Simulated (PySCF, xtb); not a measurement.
Te(Cl)(SeH) (ClHSeTe), SMILES [SeH][Te]Cl.

xtb with GFN2-xTB at its own geometry gives an orbital gap of 3.22 eV and a dipole moment of 2.14 D.

Coordinates come from a PBE0-D3(BJ)/def2-SVP optimisation. The def2 effective core potentials stand for the cores of Te; spin–orbit coupling is left out. Other conformers were not sampled.

What does r2SCAN/def2-TZVPD in PySCF give? (The exact figures need the calculation; the answer reports its results.)

gap 2.54 eV (levels -5.87 and -3.33 eV), dipole 2.08 D.
